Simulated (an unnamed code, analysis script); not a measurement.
## Sr2NiWO6: magnetic anisotropy by several levels

Which way do the moments of Sr2NiWO6 point, and how firm is the answer?

Method: PBE with U = 6 eV on Ni d, PAW set soft_2, in the unnamed code.

**What experiment says.**

For Sr2NiWO6, tetragonal B-site ordered double perovskite (solid-state synthesised polycrystal, 1.5 K), “Type-II antiferromagnetic ordering in double perovskite oxide Sr2NiWO6” (2023, arxiv:2303.14370) gives, by neutron powder diffraction, Rietveld refinement: moment (ordered moment per Ni2+) 1.9 ± 0.2 μB.

### Step 1. Starting point

The structure is tetragonal, space group I4/m (No. 87). Conventional cell: a = 5.557 Å, b = 5.557 Å, c = 7.913 Å, α = 90.00°, β = 90.00°, γ = 90.00°. Nearest to Sr lie 12 O at 2.62 to 2.97 Å. Nearest to Ni lie 6 O at 2.02 to 2.04 Å. Nearest to W lie 6 O at 1.92 to 1.94 Å. Nearest to O lie 1 W at 1.92 Å and 1 Ni at 2.04 Å and 4 Sr at 2.62 to 2.97 Å. Nearest to O lie 1 W at 1.94 Å and 1 Ni at 2.02 Å and 4 Sr at 2.78 Å. Farther neighbours and most contacts between anions are not listed.

Coordinates:

```cif
data_structure
_symmetry_space_group_name_H-M 'I4/m'
_symmetry_Int_Tables_number 87
_cell_length_a 5.5571
_cell_length_b 5.5571
_cell_length_c 7.9131
_cell_angle_alpha 90.000
_cell_angle_beta 90.000
_cell_angle_gamma 90.000
_cell_volume 244.37
loop_
_atom_site_label
_atom_site_type_symbol
_atom_site_symmetry_multiplicity
_atom_site_Wyckoff_symbol
_atom_site_fract_x
_atom_site_fract_y
_atom_site_fract_z
_atom_site_occupancy
Sr1 Sr 4 d 0.00000 0.50000 0.25000 1
Ni1 Ni 2 a 0.00000 0.00000 0.00000 1
W1 W 2 b 0.50000 0.50000 0.00000 1
O1 O 8 h 0.28900 0.22700 0.00000 1
O2 O 4 e 0.00000 0.00000 0.25500 1
```

### Step 2. Two spin channels first

A collinear run comes first: it shows whether moments survive, and how large they are.

Contents of input.yaml:

```yaml
crystal:
  lattice:
    - [-2.77855, 2.77855, 3.95655]
    - [2.77855, -2.77855, 3.95655]
    - [2.77855, 2.77855, -3.95655]
  atoms:
    - { symbol: Sr, position: [0.75, 0.25, 0.5] }
    - { symbol: Sr, position: [0.25, 0.75, 0.5] }
    - { symbol: Ni, position: [0.0, 0.0, 0.0], spin: 2.0 }
    - { symbol: W, position: [0.5, 0.5, 0.0] }
    - { symbol: O, position: [0.227, 0.289, 0.516] }
    - { symbol: O, position: [0.289, 0.773, 0.062] }
    - { symbol: O, position: [0.773, 0.711, 0.484] }
    - { symbol: O, position: [0.711, 0.227, 0.938] }
    - { symbol: O, position: [0.255, 0.255, 0.0] }
    - { symbol: O, position: [0.745, 0.745, 0.0] }
magnetization:
  spin_polarized: true
kpoints:
  mp_grid: { grid: [4, 4, 4] }
hamiltonian:
  xc: pbe
  hubbard: { sites: [{ species: Ni, l: d, u_eff: 6.0 }] }
scf:
  occupations: { method: fermi_dirac, width: 0.05 }
  max_iter: 120
  convergence: { dr2_threshold: 1.0e-08 }
output:
  write_density: true
  write_potential: true
  elf: true
  volumetric_format: npy
```

Run with:

```sh
$ dft run input.yaml --threads 1 --pin off --max-ram 2560MiB --backend cpu --events-out ev --progress --plain --runs-dir out
```

Numbers of over 12 decimals in the logs are rounded to 6 here.

What it wrote:

```text
Sr: projections on atomic orbitals take those of the free atom [Ar 3d10] 4s2 4p6 5s2, of charge +0.00 (hamiltonian.pseudopotentials.projection_atoms); the dataset's partial waves leave at most 2.8e-6 of an orbital's norm unspanned inside its sphere
Ni: projections on atomic orbitals take those of the free atom [Ne] 3s2 3p6 3d8 4s2, of charge +0.00 (hamiltonian.pseudopotentials.projection_atoms); the dataset's partial waves leave at most 1.6e-6 of an orbital's norm unspanned inside its sphere
W: projections on atomic orbitals take those of the free atom [Kr 4d10 4f14] 5s2 5p6 5d4 6s2, of charge +0.00 (hamiltonian.pseudopotentials.projection_atoms); the dataset's partial waves leave at most 6.5e-5 of an orbital's norm unspanned inside its sphere
O: projections on atomic orbitals take those of the free atom [He] 2s2 2p4, of charge +0.00 (hamiltonian.pseudopotentials.projection_atoms); the dataset's partial waves leave at most 1.9e-8 of an orbital's norm unspanned inside its sphere
Engine: dft, aarch64-unknown-linux-gnu
Pseudopotentials: kind: paw
Pseudopotential: Sr, paw, valence charge 10, recommended cutoff 420 eV (normal), Sr.paw
Pseudopotential: Ni, paw, valence charge 18, recommended cutoff 420 eV (normal), Ni.paw
Pseudopotential: W, paw, valence charge 14, recommended cutoff 420 eV (normal), W.paw
Pseudopotential: O, paw, valence charge 6, recommended cutoff 420 eV (normal), O.paw
Functional definition: PBE
  parameter kappa = 0.804
  parameter beta = 0.066725
  exchange = pbe_x(kappa = kappa, mu = beta*pi^2/3)
  correlation = pbe_c(beta = beta)
Crystal: 10 atoms, lattice volume = 122.184 Å³
Basis set: ecut = 420 eV, 2421 PW (Γ)
Bands: 55, of which v1, the nominal top of the filled ones, is band 44 counted from 1 (43 counted from 0)
Symmetry: 8 space group operations
Space group: I4/m (ITA 87), of the structure as read, at distance tolerance 5.0e-5 Å
Magnetic group: BNS 87.75 (UNI 735), of the structure as read, at distance tolerance 5.0e-5 Å
k-points: 14 of 64
Non-local potential: Sr, projectors of the file, l = 0: 3, l = 1: 2, l = 2: 2
Non-local potential: Ni, projectors of the file, l = 0: 3, l = 1: 2, l = 2: 3, l = 3: 1
Non-local potential: W, projectors of the file, l = 0: 3, l = 1: 2, l = 2: 2, l = 3: 1
Non-local potential: O, projectors of the file, l = 0: 2, l = 1: 2, l = 2: 1
PAW form: soft (Blöchl's): semilocal exchange-correlation on the pseudo side does not see the compensation charge
PAW one-centre angular grid: Sr, 110 points (default); XC on 64 Gauss nodes
PAW one-centre angular grid: Ni, 590 points (default); XC on 64 Gauss nodes
PAW one-centre angular grid: W, 590 points (default); XC on 64 Gauss nodes
PAW one-centre angular grid: O, 110 points (default); XC on 64 Gauss nodes
Initial density: superposition of atomic densities (chi_scale 0.1, normalization cell, long waves kept (reshape's long-wave potential 0.01 eV rms))
Starting moments: Σ|m| = 2 μB on 1 of 10 sites
Initial wavefunctions: pseudopotential atomic-orbital guess
Functional: x = pbe(κ = 0.804, μ = 0.219515), c = pbe(β = 0.066725)
SCF iter   1: F=—  HF=-26736.688439 eV  |F-HF|=—  |Δ(HF+E_count)|=         —  Δρ=1.94e-1 (↑5.89e-2 ↓1.94e-1)  dr2=8.33e1  dr2_m=6.30e0  M=0.787 μB ∫|m|=0.799 μB  β_m=0.30  ethr=3.10e-3  ⟨swp⟩=8.5  Hψ=6990  notcnv=0
preconditioner: auto → Kerker (q_TF=auto, 2.583 Å⁻¹)  [metal: Δε(μ)=0.017 eV  Ē_g=14.166 eV  σ=0.050 eV  W_gap=0.08  n_scr=26 (ndim 8)  ℏωp=27.7 eV  f_vac=0.000  D(μ)=7.79/eV (n_scr^D=64)]
spin=Collinear: Kerker preconditioning applied to the charge; magnetization (m = ρ↑ − ρ↓) channel mixes plain (no charge-response kernel on spin).
SCF iter   2: F=—  HF=-26726.530690 eV  |F-HF|=—  |Δ(HF+E_count)|=    1.02e1  Δρ=4.77e-2 (↑3.84e-2 ↓4.77e-2)  dr2=1.56e1  dr2_m=3.34e-1  M=1.991 μB ∫|m|=2.022 μB  β_m=1.00  ethr=3.10e-3  ⟨swp⟩=4.0  Hψ=3858  notcnv=0  defer=102
preconditioner: auto → Resta (q_TF=auto, 2.583 Å⁻¹)  ε∞=5.2  [insulator: Δε(μ)=0.302 eV  Ē_g=13.496 eV  σ=0.050 eV  W_gap=0.90  n_scr=26 (ndim 8)  ℏωp=27.7 eV  f_vac=0.000  D(μ)=0.18/eV (n_scr^D=0)  ε∞_Penn≈5.2]
spin=Collinear: Resta preconditioning applied to the charge; magnetization (m = ρ↑ − ρ↓) channel mixes plain (no charge-response kernel on spin).
SCF iter   3: F=—  HF=-26723.959298 eV  |F-HF|=—  |Δ(HF+E_count)|=    2.57e0  Δρ=2.45e-2 (↑2.35e-2 ↓2.45e-2)  dr2=4.77e0  dr2_m=3.41e-2  M=2.000 μB ∫|m|=2.088 μB  β_m=1.00  ethr=3.10e-3  ⟨swp⟩=3.4  Hψ=3342  notcnv=0  defer=106
SCF iter   4: F=—  HF=-26723.561497 eV  |F-HF|=—  |Δ(HF+E_count)|=   3.98e-1  Δρ=1.53e-2 (↑1.25e-2 ↓1.53e-2)  dr2=5.25e-1  dr2_m=7.11e-2  M=2.000 μB ∫|m|=2.099 μB  β_m=1.00  ethr=3.10e-3  ⟨swp⟩=5.2  Hψ=3585  notcnv=0  defer=109
SCF iter   5: F=—  HF=-26724.132565 eV  |F-HF|=—  |Δ(HF+E_count)|=   5.71e-1  Δρ=1.58e-2 (↑9.74e-3 ↓1.58e-2)  dr2=7.21e-1  dr2_m=1.97e-2  M=2.000 μB ∫|m|=2.089 μB  β_m=1.00  ethr=5.96e-4  ⟨swp⟩=3.8  Hψ=3255  notcnv=0  defer=127
SCF iter   6: F=—  HF=-26724.361150 eV  |F-HF|=—  |Δ(HF+E_count)|=   2.29e-1  Δρ=6.09e-3 (↑4.62e-3 ↓6.09e-3)  dr2=2.34e-1  dr2_m=2.42e-3  M=2.000 μB ∫|m|=2.075 μB  β_m=1.00  ethr=5.96e-4  ⟨swp⟩=3.8  Hψ=3107  notcnv=0  defer=142
SCF iter   7: F=—  HF=-26724.505724 eV  |F-HF|=—  |Δ(HF+E_count)|=   1.45e-1  Δρ=2.91e-3 (↑2.78e-3 ↓2.91e-3)  dr2=5.74e-2  dr2_m=3.18e-5  M=2.000 μB ∫|m|=2.068 μB  β_m=0.30  ethr=2.66e-4  ⟨swp⟩=3.7  Hψ=3174  notcnv=0  defer=146
Mixer restart at iter 7: flushing history
spin-set hold released at iteration 7 (site moments contracting): the magnetisation degrees of freedom join the quasi-Newton model from the next iteration; the mixer history was flushed
SCF iter   8: F=—  HF=-26724.604742 eV  |F-HF|=—  |Δ(HF+E_count)|=   9.90e-2  Δρ=1.71e-3 (↑1.60e-3 ↓1.71e-3)  dr2=1.35e-2  dr2_m=8.87e-4  M=2.000 μB ∫|m|=2.067 μB  β_m=0.65  ethr=6.52e-5  ⟨swp⟩=2.8  Hψ=2202  notcnv=0  defer=146
SCF iter   9: F=—  HF=-26724.735717 eV  |F-HF|=—  |Δ(HF+E_count)|=   1.31e-1  Δρ=2.75e-3 (↑2.75e-3 ↓1.89e-3)  dr2=1.30e-2  dr2_m=7.54e-4  M=2.000 μB ∫|m|=2.060 μB  β_m=0.63  ethr=1.54e-5  ⟨swp⟩=2.6  Hψ=2810  notcnv=0  defer=146
[...]
SCF iter  11: F=—  HF=-26724.733852 eV  |F-HF|=—  |Δ(HF+E_count)|=   5.94e-4  Δρ=4.16e-4 (↑4.16e-4 ↓2.49e-4)  dr2=4.25e-4  dr2_m=1.79e-5  M=2.000 μB ∫|m|=2.056 μB  β_m=0.61  ethr=3.12e-6  ⟨swp⟩=2.0  Hψ=2649  notcnv=0  defer=146
SCF iter  12: F=—  HF=-26724.733799 eV  |F-HF|=—  |Δ(HF+E_count)|=   5.23e-5  Δρ=1.22e-4 (↑8.64e-5 ↓1.22e-4)  dr2=5.24e-5  dr2_m=3.41e-6  M=2.000 μB ∫|m|=2.056 μB  β_m=0.75  ethr=4.83e-7  ⟨swp⟩=2.0  Hψ=2075  notcnv=0  defer=146
SCF iter  13: F=—  HF=-26724.733804 eV  |F-HF|=—  |Δ(HF+E_count)|=   5.08e-6  Δρ=7.48e-5 (↑2.75e-5 ↓7.48e-5)  dr2=6.17e-6  dr2_m=1.12e-6  M=2.000 μB ∫|m|=2.055 μB  β_m=0.87  ethr=5.96e-8  ⟨swp⟩=2.0  Hψ=2094  notcnv=0  defer=146
SCF iter  14: F=—  HF=-26724.733814 eV  |F-HF|=—  |Δ(HF+E_count)|=   9.60e-6  Δρ=3.59e-5 (↑7.09e-6 ↓3.59e-5)  dr2=5.01e-7  dr2_m=3.17e-7  M=2.000 μB ∫|m|=2.055 μB  β_m=0.94  ethr=7.01e-9  ⟨swp⟩=2.2  Hψ=2631  notcnv=0  defer=146
SCF iter  15: F=—  HF=-26724.733824 eV  |F-HF|=—  |Δ(HF+E_count)|=   1.00e-5  Δρ=2.34e-5 (↑1.07e-5 ↓2.34e-5)  dr2=5.25e-7  dr2_m=1.18e-7  M=2.000 μB ∫|m|=2.055 μB  β_m=0.97  ethr=5.69e-10  ⟨swp⟩=2.5  Hψ=2799  notcnv=0  defer=146
SCF iter  16: F=—  HF=-26724.733829 eV  |F-HF|=—  |Δ(HF+E_count)|=   5.23e-6  Δρ=2.38e-5 (↑2.04e-5 ↓2.38e-5)  dr2=1.83e-6  dr2_m=2.97e-8  M=2.000 μB ∫|m|=2.055 μB  β_m=0.86  ethr=5.69e-10  ⟨swp⟩=2.9  Hψ=2884  notcnv=0  defer=146
SCF iter  17: F=—  HF=-26724.733830 eV  |F-HF|=—  |Δ(HF+E_count)|=   9.55e-7  Δρ=6.76e-6 (↑6.76e-6 ↓6.75e-6)  dr2=1.68e-7  dr2_m=1.84e-9  M=2.000 μB ∫|m|=2.055 μB  β_m=0.93  ethr=5.69e-10  ⟨swp⟩=2.7  Hψ=2759  notcnv=0  defer=146
SCF iter  18: F=-26724.733830 eV  HF=-26724.733830 eV  |F-HF|=2.26e-10  |Δ(HF+E_count)|=   5.48e-8  Δρ=8.42e-7 (↑8.42e-7 ↓7.87e-7)  dr2=2.77e-9  dr2_m=5.82e-11  M=2.000 μB ∫|m|=2.055 μB  ethr=1.14e-11  ⟨swp⟩=12.0  Hψ=7177  notcnv=0
SCF 1 converged in 18 iterations: F = -26724.733830 eV  dr2 = 2.77e-9
  greatest PAW one-centre occupation: 1.002 electrons in one spin orbital (limit 2), on the Ni atom at site 2 (counted from 0), in its partial waves of l = 1
Symmetry: 2 space group operations
k-points: 36 of 64
Initial density: read from a saved state, or passed on in memory by an earlier SCF of this step, an earlier step, the calling program or the single point that the run made first
Starting moments: Σ|m| = 2 μB on 1 of 10 sites; this step starts from the density that it was given
Initial wavefunctions: those read from a saved state, or passed on in memory by an earlier step or the calling program
iter 1 solved again at ethr=3.17e-12 eV; its pass at ethr=1.14e-6 eV (dr2=2.79e-9 eV) is discarded
SCF iter   1: F=—  HF=-26724.733830 eV  |F-HF|=—  |Δ(HF+E_count)|=         —  Δρ=8.57e-7 (↑8.57e-7 ↓8.04e-7)  dr2=2.78e-9  dr2_m=5.93e-11  M=2.000 μB ∫|m|=2.055 μB  ethr=3.17e-12  ⟨swp⟩=1.0  Hψ=18553  notcnv=0
preconditioner: auto → Resta (q_TF=auto, 2.583 Å⁻¹)  ε∞=5.2  [insulator: Δε(μ)=2.812 eV  Ē_g=13.598 eV  σ=0.050 eV  W_gap=1.00  n_scr=26 (ndim 8)  ℏωp=27.7 eV  f_vac=0.003  D(μ)=0.00/eV (n_scr^D=0)  ε∞_Penn≈5.2]
spin=Collinear: Resta preconditioning applied to the charge; magnetization (m = ρ↑ − ρ↓) channel mixes plain (no charge-response kernel on spin).
an SCF along what the orbitals of the run's state read of its open shells (or to have them read: on a GPU, or by another smearing), with 6 of the crystal's symmetry operations given up (36 k-points in place of 14), reached no lower state that the run goes on to. This is no proof of a minimum
SCF converged after 18 iterations
Magnetization: 2.0000 μB (45.0000 up, 43.0000 down)
Absolute magnetization: 2.0532 μB (∫|ρ↑−ρ↓|, with the PAW one-centre terms)
Spin contamination: 0.0026 ħ² per cell (⟨S²⟩ above its minimum at these occupations)
Per-site moments (μB) at R_I (Å): [(-0.000772131, 1.081956), (-0.000772131, 1.081956), (1.706408, 0.83235920625), (0.021585, 0.790928), (0.032657, 0.790928), (0.032657, 0.790928), (0.032657, 0.790928), (0.032657, 0.790928), (0.032104, 0.79971766875), (0.032104, 0.79971766875)]
Free energy (F): -26724.733830 eV
Harris-Foulkes:  -26724.733830 eV  (|F-HF|=2.26e-10)
Internal energy: -26724.733830 eV  (E = F + TS)
E sigma→0 (E₀):  -26724.733830 eV
Fermi energy:    11.959679 eV
--- Per-component energies (eV) ---
  E_band       = -686.366983
  E_kinetic    = 2270.799854
  E_local      = -8749.232275  (includes V_loc(G=0)·N_el)
  E_nonlocal   = 1329.586898
  E_hartree    = 3333.512109
  E_xc         = -1142.743103
  E_vxc        = -1239.230909  (∫ρ·V_xc dr)
  E_hubbard    = 0.841002  (on-site DFT+U / exact-exchange correction)
  E_vhub       = -22.999386  (the Hubbard potential's part of the band-sum identity)
  E_paw        = -16528.875321  (= ΣΔE_a)
  E_vpaw       = -942.330450  (= ΣTr[D̂ρ^β])
  E_aug_tail   = 0.015396  (compensation charges beyond the density's cutoff)
  E_ewald      = -7238.638391
  E_smearing   = -0.000000  (= −TS)
  E_closure    = -0.000000  (closes the sum)
  Σ components = -26724.733830   (vs F -26724.733830, Δ=0.00e0)
--- Band table (eV; the first three rows and the last of 28) ---
  k-point 0 ↑: bands = [... 40 lower, 9.6794, 9.6794, 9.9477, 10.1464, 10.1464, 13.5344, 13.5344, 13.6778, ... 7 higher]
  k-point 1 ↑: bands = [... 40 lower, 9.3736, 9.7074, 9.7680, 9.9809, 10.1307, 13.4493, 13.8674, 13.9551, ... 7 higher]
  k-point 2 ↑: bands = [... 40 lower, 9.2968, 9.3477, 9.4926, 9.7620, 10.1066, 13.3803, 14.2438, 14.2653, ... 7 higher]
  k-point 13 ↓: bands = [... 40 lower, 9.7731, 9.7731, 10.0407, 13.3481, 14.3098, 14.3098, 14.4564, 14.6208, ... 7 higher]
Occupation matrices written to <dir>
```

The job ended after 40 s (1 thread of Arm Neoverse V2, shared host; peak memory 1.1 GiB).

Spin moment in the atom's sphere by atom:

```csv
atom,spin moment in the atom's sphere (μB)
Sr1,0.00
Sr2,0.00
Ni3,1.71
W4,0.02
O5,0.03
O6,0.03
O7,0.03
O8,0.03
O9,0.03
O10,0.03
```

Tables count atoms from 1; parts of the log count from 0.

The run ends ferromagnetic, with a net moment of 2 μB a cell. With one Ni atom carrying the moment, parallel order of its images is forced by the cell, not found.

Spin density in the ac plane of the conventional cell at fractional y = 0.000, with atoms of Sr and Ni and W and O within 0.2 Å of it.

Ten even steps from '0' (0.0 e/Å³) to '9' (4.8 e/Å³), each cell a mean:
```
600000000000003
100000000000000
000000000000000
000000000000000
000000000000000
000000000000000
000000000000000
000000000000000
000000000000000
000000000000000
000000000000000
000000000000000
000000000000000
000000000000000
000000000000000
000000000000000
000000000000000
000000000000000
000000000000000
300000000000001
910000000000005
```
Columns run along a (5.6 Å), rows up along c (7.9 Å), edges of the conventional cell, whose origin can differ from the input's. Atoms in or near the plane, at fractional coordinates: Sr at (0.50, 0.75), Sr at (0.50, 0.25), Ni at (0.00, 0.00), W at (0.00, 0.50), O at (0.00, 0.26), O at (0.00, 0.74).

Valence density in the ac plane of the conventional cell at fractional y = 0.000, with atoms of Sr and Ni and W and O within 0.2 Å of it. It is the smooth field of the valence electrons, not physical close to the nuclei.

Ten steps, logarithmic in the rise over the least value, from '_' (0 e/Å³) to '@' (42 e/Å³), each cell a mean:
```
@@**::__________________..==%%
==--..____________________::==
....________..::....________..
--::..____..--==--::______..--
++==..____::==--==--..__..--++
**==..____::==--==--..__..--++
==--..____..--==--::..____::==
::..________..::....______..::
==--..____________________::==
++++::..________________..==++
++++--..________________::==++
++==::__________________..--++
--::..________..__________..--
--::..____..::--::..______..::
++--..____::--====--..__..::++
**==::____::==--==--..__..--++
++--..____::======--..____::==
::..______..::----..______..::
::..__________....________..::
**==..____________________--**
@@##::__________________..==@@
```
Columns run along a (5.6 Å), rows up along c (7.9 Å), edges of the conventional cell, whose origin can differ from the input's. Atoms in or near the plane, at fractional coordinates: Sr at (0.50, 0.75), Sr at (0.50, 0.25), Ni at (0.00, 0.00), W at (0.00, 0.50), O at (0.00, 0.26), O at (0.00, 0.74).

ELF in the ac plane of the conventional cell at fractional y = 0.000, with atoms of Sr and Ni and W and O within 0.2 Å of it. It is the smooth field of the valence electrons, not physical close to the nuclei.

Values, 21 rows by 15 columns, each cell a mean:
```
0.51 0.38 0.19 0.09 0.10 0.09 0.05 0.03 0.04 0.08 0.11 0.10 0.13 0.29 0.46
0.21 0.22 0.14 0.08 0.06 0.05 0.10 0.16 0.13 0.06 0.06 0.07 0.10 0.19 0.22
0.27 0.23 0.13 0.05 0.05 0.21 0.52 0.67 0.61 0.35 0.08 0.04 0.10 0.20 0.27
0.75 0.68 0.42 0.10 0.15 0.61 0.81 0.78 0.81 0.77 0.33 0.06 0.26 0.59 0.73
0.60 0.79 0.67 0.18 0.27 0.79 0.71 0.28 0.52 0.83 0.54 0.10 0.46 0.78 0.69
0.49 0.76 0.69 0.20 0.26 0.79 0.72 0.26 0.49 0.82 0.53 0.11 0.49 0.79 0.64
0.72 0.73 0.53 0.15 0.13 0.62 0.83 0.76 0.79 0.76 0.33 0.08 0.35 0.68 0.74
0.42 0.35 0.22 0.10 0.06 0.20 0.54 0.70 0.64 0.36 0.09 0.07 0.15 0.29 0.40
0.55 0.42 0.17 0.12 0.11 0.07 0.10 0.18 0.15 0.08 0.09 0.13 0.13 0.30 0.51
0.46 0.65 0.33 0.16 0.19 0.13 0.05 0.02 0.04 0.10 0.18 0.19 0.20 0.55 0.55
0.22 0.62 0.38 0.17 0.21 0.16 0.07 0.02 0.04 0.12 0.20 0.20 0.22 0.61 0.43
0.60 0.58 0.26 0.15 0.17 0.11 0.06 0.05 0.04 0.07 0.14 0.16 0.16 0.46 0.63
0.41 0.31 0.15 0.11 0.08 0.09 0.26 0.40 0.33 0.14 0.07 0.10 0.12 0.22 0.39
0.59 0.53 0.34 0.11 0.08 0.38 0.72 0.82 0.79 0.57 0.16 0.07 0.23 0.47 0.57
0.65 0.78 0.63 0.18 0.21 0.72 0.78 0.56 0.70 0.83 0.44 0.09 0.44 0.75 0.71
0.45 0.77 0.70 0.20 0.28 0.80 0.67 0.15 0.42 0.82 0.56 0.11 0.49 0.80 0.62
0.73 0.78 0.59 0.15 0.22 0.75 0.79 0.53 0.66 0.82 0.48 0.08 0.39 0.75 0.77
0.58 0.49 0.27 0.07 0.08 0.44 0.76 0.82 0.80 0.62 0.21 0.04 0.16 0.40 0.56
0.15 0.16 0.11 0.06 0.04 0.09 0.29 0.43 0.37 0.17 0.05 0.05 0.09 0.14 0.16
0.33 0.30 0.17 0.09 0.08 0.07 0.05 0.05 0.05 0.06 0.07 0.08 0.12 0.25 0.33
0.61 0.40 0.19 0.10 0.11 0.11 0.06 0.02 0.04 0.09 0.11 0.10 0.13 0.30 0.53
```
Columns run along a (5.6 Å), rows up along c (7.9 Å), edges of the conventional cell, whose origin can differ from the input's. Atoms in or near the plane, at fractional coordinates: Sr at (0.50, 0.75), Sr at (0.50, 0.25), Ni at (0.00, 0.00), W at (0.00, 0.50), O at (0.00, 0.26), O at (0.00, 0.74).

The folder named start holds the saved collinear state.

[end of part 1 of 3]

[Logs and program files are shortened in this print: banners, set-up blocks, solver, clock and traceback lines can be left out without a mark of their own.]

[Logs are printed without paths, hosts, clocks, repeated set-up lines and the standing remarks that a program may print on its own settings, such as how far it seeks lower states.]

[Hosts, paths, dates, database ids (printed as entryN), source tags and the programs' standing remarks are cut or masked in the printed files.]
